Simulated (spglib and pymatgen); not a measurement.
# Rb$_{3}$Mn$_{2}$Br$_{7}$ in I4/mmm

Space group I4/mmm (No. 139); a = 5.408 Å, b = 5.408 Å, c = 27.812 Å, α = 90.00°, β = 90.00°, γ = 90.00°

| atom | site | symmetry | x | y | z |
|---|---|---|---|---|---|
| Rb | 4e | 4mm | 0.0000 | 0.0000 | 0.1808 |
| Rb | 2a | 4/mmm | 0.0000 | 0.0000 | 0.0000 |
| Mn | 4e | 4mm | 0.0000 | 0.0000 | 0.4001 |
| Br | 8g | 2mm. | 0.0000 | 0.5000 | 0.0959 |
| Br | 4e | 4mm | 0.0000 | 0.0000 | 0.3056 |
| Br | 2b | 4/mmm | 0.0000 | 0.0000 | 0.5000 |

Question: List all atoms of the conventional cell.

Answer: 24 atoms, in fractional coordinates:

| atom | x | y | z |
|---|---|---|---|
| Rb | 0.0000 | 0.0000 | 0.1808 |
| Rb | 0.0000 | 0.0000 | 0.8192 |
| Rb | 0.5000 | 0.5000 | 0.3192 |
| Rb | 0.5000 | 0.5000 | 0.6808 |
| Rb | 0.0000 | 0.0000 | 0.0000 |
| Rb | 0.5000 | 0.5000 | 0.5000 |
| Mn | 0.0000 | 0.0000 | 0.4001 |
| Mn | 0.0000 | 0.0000 | 0.5999 |
| Mn | 0.5000 | 0.5000 | 0.0999 |
| Mn | 0.5000 | 0.5000 | 0.9001 |
| Br | 0.0000 | 0.5000 | 0.0959 |
| Br | 0.0000 | 0.5000 | 0.4041 |
| Br | 0.0000 | 0.5000 | 0.5959 |
| Br | 0.0000 | 0.5000 | 0.9041 |
| Br | 0.5000 | 0.0000 | 0.0959 |
| Br | 0.5000 | 0.0000 | 0.4041 |
| Br | 0.5000 | 0.0000 | 0.5959 |
| Br | 0.5000 | 0.0000 | 0.9041 |
| Br | 0.0000 | 0.0000 | 0.3056 |
| Br | 0.0000 | 0.0000 | 0.6944 |
| Br | 0.5000 | 0.5000 | 0.1944 |
| Br | 0.5000 | 0.5000 | 0.8056 |
| Br | 0.0000 | 0.0000 | 0.5000 |
| Br | 0.5000 | 0.5000 | 0.0000 |

The structure is the DFT-relaxed one (GGA, GGA+U or r2SCAN) of Materials Project entry mp-28002. (spglib and pymatgen; tolerance 0.01 Å.)
